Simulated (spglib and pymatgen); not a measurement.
```
CELL_PARAMETERS angstrom
      7.27702     0.00000     0.00000
      0.00000     6.92958     0.00000
      0.00000     0.00000     5.49588
ATOMIC_POSITIONS crystal
  Ho 0.97152 0.75000 0.35772
  Ho 0.02848 0.25000 0.64228
  Ho 0.52848 0.25000 0.85772
  Ho 0.47152 0.75000 0.14228
  Si 0.62234 0.75000 0.64235
  Si 0.37766 0.25000 0.35765
  Si 0.87766 0.25000 0.14235
  Si 0.12234 0.75000 0.85765
  Pd 0.82228 0.55176 0.90681
  Pd 0.17772 0.44824 0.09319
  Pd 0.67772 0.44824 0.40681
  Pd 0.32228 0.55176 0.59319
  Pd 0.32228 0.94824 0.59319
  Pd 0.67772 0.05176 0.40681
  Pd 0.17772 0.05176 0.09319
  Pd 0.82228 0.94824 0.90681
```

Question: Write the same structure as an XYZ file.

Answer: 
```xyz
16
Lattice="7.2770 0.0000 0.0000 0.0000 6.9296 0.0000 0.0000 0.0000 5.4959" Properties=species:S:1:pos:R:3 pbc="T T T"
Ho     7.0698     5.1972     1.9660
Ho     0.2072     1.7324     3.5299
Ho     3.8458     1.7324     4.7139
Ho     3.4313     5.1972     0.7820
Si     4.5288     5.1972     3.5303
Si     2.7482     1.7324     1.9656
Si     6.3867     1.7324     0.7823
Si     0.8903     5.1972     4.7135
Pd     5.9837     3.8235     4.9837
Pd     1.2933     3.1061     0.5122
Pd     4.9318     3.1061     2.2358
Pd     2.3452     3.8235     3.2601
Pd     2.3452     6.5709     3.2601
Pd     4.9318     0.3587     2.2358
Pd     1.2933     0.3587     0.5122
Pd     5.9837     6.5709     4.9837
```

The structure is the DFT-relaxed one (GGA, GGA+U or r2SCAN) of Materials Project entry mp-1105686. (spglib and pymatgen; tolerance 0.01 Å.)
